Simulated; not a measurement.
# Lattice and modes of Si(1−x)Ge(x) (diamond type start), part 2 of 2

Aim: how do volume and zone-centre modes change with x in Si(1−x)Ge(x) (diamond type start)?

DFT PBEsol, scalar-relativistic, plane waves, PAW; PAW set soft_1.

So far, highest mode at the zone centre of this cell (no LO-TO term) (cm⁻¹): step 4 (zone-centre modes of the member: x = 1) 289; step 7 (Si3Ge5, x 0.625) 457.

## 8. First relaxation: x = 0.125

The cell for x = 0.125 and its atoms are relaxed from a typed start.

System of this step: Si7Ge. The structure is cubic, space group P-43m (No. 215). Conventional cell: a = 5.459 Å, b = 5.459 Å, c = 5.459 Å, α = 90.00°, β = 90.00°, γ = 90.00°. Nearest to Si lie 4 Si at 2.36 Å. Nearest to Si lie 3 Si at 2.36 Å and 1 Ge at 2.36 Å. Nearest to Ge lie 4 Si at 2.36 Å. Farther neighbours are not listed.

Contents of input.yaml:

```yaml
crystal:
  lattice:
    - [5.45875, 0.0, 0.0]
    - [0.0, 5.45875, 0.0]
    - [0.0, 0.0, 5.45875]
  atoms:
    - { symbol: Si, position: [0.5, 0.5, 0.0] }
    - { symbol: Si, position: [0.5, 0.0, 0.5] }
    - { symbol: Si, position: [0.0, 0.5, 0.5] }
    - { symbol: Si, position: [0.25, 0.25, 0.25] }
    - { symbol: Si, position: [0.75, 0.75, 0.25] }
    - { symbol: Si, position: [0.75, 0.25, 0.75] }
    - { symbol: Si, position: [0.25, 0.75, 0.75] }
    - { symbol: Ge, position: [0.0, 0.0, 0.0] }
kpoints:
  mp_grid: { grid: [6, 6, 6], shift: [0.5, 0.5, 0.5] }
hamiltonian:
  xc: pbesol
  pseudopotentials: { kind: paw, paw: { folder: soft_1 }, xc_functional: pbe }
scf:
  occupations: { method: gaussian, width: 0.02 }
output:
  forces: true
  stress: true
  eigenvalues: true
relax:
  adjacent_minimum: "off"
  f_tol: 0.004
  max_steps: 80
  cell: { stress_tol: 0.04 }
```

Started as:

```sh
$ dft run input.yaml --threads 8 --pin off --max-ram 16384MiB --backend cpu --events-out ev --progress --plain --runs-dir out
```

Numbers of over 12 decimals in the logs are rounded to 6 here.

What it wrote:

```text
[...]
Crystal: 8 atoms, lattice volume = 162.660 Å³
Basis set: ecut = 420 eV, 3191 PW (Γ), exchange–correlation on 80×80×80 points (8 copies of the dense FFT grid, shifted against one another)
Bands: 29, of which v1, the nominal top of the filled ones, is band 21 counted from 1 (20 counted from 0)
Symmetry: 24 space group operations
[...]
k-points: 10 of 216 (time reversal used)
[...]
atoms:
    - { symbol: Si, position: [0.500000, 0.500000, 0] }
    - { symbol: Si, position: [0.500000, 0, 0.500000] }
    - { symbol: Si, position: [1.5889383796444253e-19, 0.500000, 0.500000] }
    - { symbol: Si, position: [0.252616, 0.252616, 0.252616] }
    - { symbol: Si, position: [0.747384, 0.747384, 0.252616] }
    - { symbol: Si, position: [0.747384, 0.252616, 0.747384] }
    - { symbol: Si, position: [0.252616, 0.747384, 0.747384] }
    - { symbol: Ge, position: [1.5889383796444323e-19, 0, 0] }
[key lines of the parts left out:]
SCF converged after 6 iterations
Free energy (F): -8603.924604 eV
Fermi energy:    6.651830 eV
P = ⅓ Tr σ = -0.0116 GPa (-0.116 kbar)
```

It took 3.5 s on 8 threads of Arm Neoverse V2, shared host; peak memory 0.5 GiB; 20 s of CPU time.

The steps of the relaxation:

```
step  energy less that of the first step (eV)  largest force component (eV/Å)  pressure (GPa)  volume (Å³)
   1                                   0.0000                          0.2388            0.02       162.66
   2                                  -0.0201                          0.0019           -0.01       162.70
  3*                                  -0.0201                          0.0018           -0.01       162.70
```

Relaxation steps marked * repeat the geometry before them on a plane-wave basis chosen anew for their cell, so energy and pressure can jump there.

The run keeps the 24 symmetry operations that it works with, so distortions that break them were not tested.

```
conventional cell, symmetrised  before  after  change
                         a (Å)   5.459  5.459  +0.0 %
                         b (Å)   5.459  5.459  +0.0 %
                         c (Å)   5.459  5.459  +0.0 %
              volume (Å³/atom)   20.33  20.34  +0.0 %
```

The atoms that moved most (Å, as changes of fractional coordinates times the final cell):

```
atom      dx      dy      dz  length
 Si5  -0.014  -0.014   0.014   0.025
 Si6  -0.014   0.014  -0.014   0.025
 Si7   0.014  -0.014  -0.014   0.025
 Si4   0.014   0.014   0.014   0.025
```

The relaxed structure:

```cif
data_structure
_symmetry_space_group_name_H-M 'P 1'
_symmetry_Int_Tables_number 1
_cell_length_a 5.4592
_cell_length_b 5.4592
_cell_length_c 5.4592
_cell_angle_alpha 90.000
_cell_angle_beta 90.000
_cell_angle_gamma 90.000
_cell_volume 162.70
loop_
_atom_site_label
_atom_site_type_symbol
_atom_site_fract_x
_atom_site_fract_y
_atom_site_fract_z
_atom_site_occupancy
Si1 Si 0.50000 0.50000 0.00000 1
Si2 Si 0.50000 0.00000 0.50000 1
Si3 Si 0.00000 0.50000 0.50000 1
Si4 Si 0.25262 0.25262 0.25262 1
Si5 Si 0.74738 0.74738 0.25262 1
Si6 Si 0.74738 0.25262 0.74738 1
Si7 Si 0.25262 0.74738 0.74738 1
Ge8 Ge 0.00000 0.00000 0.00000 1
```

The relaxation ends at 20.34 Å³/atom.

The cell grew by 0.0 % in volume. From the first step to the last the energy fell by 0.020 eV, across changes of basis, and the largest move was 0.025 Å (Si5 and 3 other atoms alike).

## 9. A member of the series: x = 0.125

The relaxation for x = 0.125 is finished with tight tolerances.

input.yaml, the sections that differ from step 8:

```yaml
crystal:
  lattice:
    - [5.459153629, 0.0, 0.0]
    - [0.0, 5.459153629, 0.0]
    - [0.0, 0.0, 5.459153629]
  atoms:
    - { symbol: Si, position: [0.5, 0.5, 0.0] }
    - { symbol: Si, position: [0.5, 0.0, 0.5] }
    - { symbol: Si, position: [0.0, 0.5, 0.5] }
    - { symbol: Si, position: [0.2526156647, 0.2526156647, 0.2526156647] }
    - { symbol: Si, position: [0.7473843353, 0.7473843353, 0.2526156647] }
    - { symbol: Si, position: [0.7473843353, 0.2526156647, 0.7473843353] }
    - { symbol: Si, position: [0.2526156647, 0.7473843353, 0.7473843353] }
    - { symbol: Ge, position: [0.0, 0.0, 0.0] }
scf:
  occupations: { method: fixed }
relax:
  adjacent_minimum: "off"
  f_tol: 0.001
  max_steps: 60
  cell: { stress_tol: 0.01 }
# kpoints, hamiltonian, output: as in step 8
```

What it wrote:

```text
[...]
Crystal: 8 atoms, lattice volume = 162.696 Å³
Basis set: ecut = 420 eV, 3191 PW (Γ), exchange–correlation on 80×80×80 points (8 copies of the dense FFT grid, shifted against one another)
Bands: 29, of which v1, the nominal top of the filled ones, is band 21 counted from 1 (20 counted from 0)
Symmetry: 24 space group operations
[...]
k-points: 10 of 216 (time reversal used)
[...]
- [5.458958, 0, 0]
    - [0, 5.458958, 0]
    - [0, 0, 5.458958]
  atoms:
    - { symbol: Si, position: [0.5, 0.5, 0] }
    - { symbol: Si, position: [0.5, 0, 0.5] }
    - { symbol: Si, position: [0, 0.5, 0.5] }
    - { symbol: Si, position: [0.252594, 0.252594, 0.252594] }
    - { symbol: Si, position: [0.747406, 0.747406, 0.252594] }
    - { symbol: Si, position: [0.747406, 0.252594, 0.747406] }
    - { symbol: Si, position: [0.252594, 0.747406, 0.747406] }
    - { symbol: Ge, position: [0, 0, 0] }
[key lines of the parts left out:]
SCF converged after 6 iterations
Free energy (F): -8603.924607 eV
Fermi energy:    6.335884 eV
P = ⅓ Tr σ = -0.0019 GPa (-0.019 kbar)
```

Run time: 3.5 s. Hardware: 8 threads; peak memory 0.51 GiB.

Little changed from the start: no atom moved by 0.005 Å and no cell edge by 0.1 %.

The largest force component left is 0.11 meV/Å.

## 10. Zone-centre modes of the member: x = 0.125

The zone-centre modes follow for x = 0.125. This cell is a multiple of the primitive cell of the parent lattice, whose zone-edge modes fold onto its centre.

input.yaml, the sections that differ from step 9:

```yaml
crystal:
  lattice:
    - [5.4589576355, 0.0, 0.0]
    - [0.0, 5.4589576355, 0.0]
    - [0.0, 0.0, 5.4589576355]
  atoms:
    - { symbol: Si, position: [0.5, 0.5, 0.0] }
    - { symbol: Si, position: [0.5, 0.0, 0.5] }
    - { symbol: Si, position: [0.0, 0.5, 0.5] }
    - { symbol: Si, position: [0.2525939509, 0.2525939509, 0.2525939509] }
    - { symbol: Si, position: [0.7474060491, 0.7474060491, 0.2525939509] }
    - { symbol: Si, position: [0.7474060491, 0.2525939509, 0.7474060491] }
    - { symbol: Si, position: [0.2525939509, 0.7474060491, 0.7474060491] }
    - { symbol: Ge, position: [0.0, 0.0, 0.0] }
output:
  eigenvalues: true
phonons:
  method: dfpt
# kpoints, hamiltonian, scf: as in step 9
# relax: removed
```

What it wrote:

```text
[...]
Crystal: 8 atoms, lattice volume = 162.678 Å³
Basis set: ecut = 420 eV, 3191 PW (Γ), exchange–correlation on 80×80×80 points (8 copies of the dense FFT grid, shifted against one another)
Bands: 29, of which v1, the nominal top of the filled ones, is band 21 counted from 1 (20 counted from 0)
Symmetry: 24 space group operations
k-points: 108 of 216 (irreducible under 1 space group operation, time reversal used)
[...]
k-point 1: bands = [... 17 lower, 3.8777, 4.4738, 5.6765, 5.8537, 7.2493, 7.8281, 7.9638, 8.2630, ... 4 higher]
  k-point 2: bands = [... 17 lower, 4.0821, 4.3039, 4.9045, 4.9349, 7.5801, 8.1238, 9.1148, 9.4400, ... 4 higher]
  k-point 107: bands = [... 17 lower, 4.0821, 4.3039, 4.9045, 4.9349, 7.5801, 8.1238, 9.1148, 9.4400, ... 4 higher]
[...]
ASR residual: 9.713e-5 → 0.000e0 eV/Å²; symmetrization residual: 3.851e-5 eV/Å²
[...]
[key lines of the parts left out:]
SCF converged after 9 iterations
Free energy (F): -8603.924607 eV
Fermi energy:    6.335884 eV
```

The job ended after 35 s (8 threads; peak memory 1.9 GiB; 4.3 min of CPU time).

Without the LO-TO term. Patterns of degenerate modes are one choice out of their space. Modes at Γ, with each element's share of the kinetic energy:

```
mode  frequency (cm⁻¹)  Si %  Ge %
   1               0.0    73    27
   2               0.0    73    27
   3               0.0    73    27
   4             111.5    62    38
   5             111.5    62    38
   6             111.5    62    38
   7             137.8   100     0
   8             137.8   100     0
   9             137.8   100     0
  10             336.3    68    32
  11             336.3    68    32
  12             336.3    68    32
  13             398.6   100     0
  14             403.7   100     0
  15             403.7   100     0
  16             432.9    98     2
  17             432.9    98     2
  18             432.9    98     2
  19             452.6   100     0
  20             452.6   100     0
  21             452.6   100     0
  22             497.6    99     1
  23             497.6    99     1
  24             497.6    99     1
```

With the three translations set apart, the lowest mode of the cell is real, 112 cm⁻¹, and the highest lies at 497.6 cm⁻¹.

Between step 4 and this run (Si7Ge and x 0.125) the value for the highest mode at the zone centre of this cell (no LO-TO term) moves from 289 cm⁻¹ to 498 cm⁻¹ (+72 %).

## 11. All members side by side

The members are set side by side, also those not shown above.

One ordering for each x. Cells along the composition range:

```
    x  space group  volume (Å³/atom)  first cell vector (Å)  third cell vector (Å)
0.125        P-43m             20.34                  5.459                  5.459
 0.25         R-3m             20.64                  5.486                  5.486
0.375         Cmm2             20.95                  5.514                  5.513
  0.5         Pmma             21.29                  5.544                  5.542
0.625         Cmm2             21.64                  5.574                  5.573
 0.75         R-3m             22.02                  5.606                  5.606
0.875        P-43m             22.42                  5.639                  5.639
    1        Fd-3m             22.84                  5.675                  5.675
```

Levels at the zone centre of the cell, translations apart; modes folded in from the zone edge are among them, so a column need not follow one mode. Zone-centre values along the composition range:

```
    x  lowest level (cm⁻¹)  highest level (cm⁻¹)
0.125                111.5                 497.6
 0.25                97.74                 493.6
0.375                85.52                 482.9
  0.5                80.88                 479.2
0.625                74.31                 456.9
 0.75                71.37                   444
0.875                71.56                 377.4
    1                 71.5                 289.2
```

## 12. Results

```yaml
members: 8
highest_level_no_lo_to_term_x_0p125: 497.6 cm⁻¹
highest_level_no_lo_to_term_x_1: 289.2 cm⁻¹
```

**Reading.** The volume goes from 20.34 Å³/atom at x = 0.125 to 22.84 at x = 1. An end member is missing, so no mixing energy is given. A cell of 8 atoms repeats one ordering, while a real alloy is disordered, so its lines broaden and gaps and mixing energies differ. These are harmonic frequencies at zero temperature: anharmonic shifts, linewidths and thermal expansion are left out. The PAW files were made for PBE; the program adapts parts of them to the functional of the run, but their partial waves stay those of PBE, an approximation that was not tested in this session. The k mesh is shifted off Γ, so the gap on the mesh misses a band edge that lies there.

[Logs are printed without paths, hosts, clocks, repeated set-up lines and the standing remarks that a program may print on its own settings, such as how far it seeks lower states.]

[Hosts, paths, dates, database ids (printed as entryN), source tags and the programs' standing remarks are cut or masked in the printed files.]
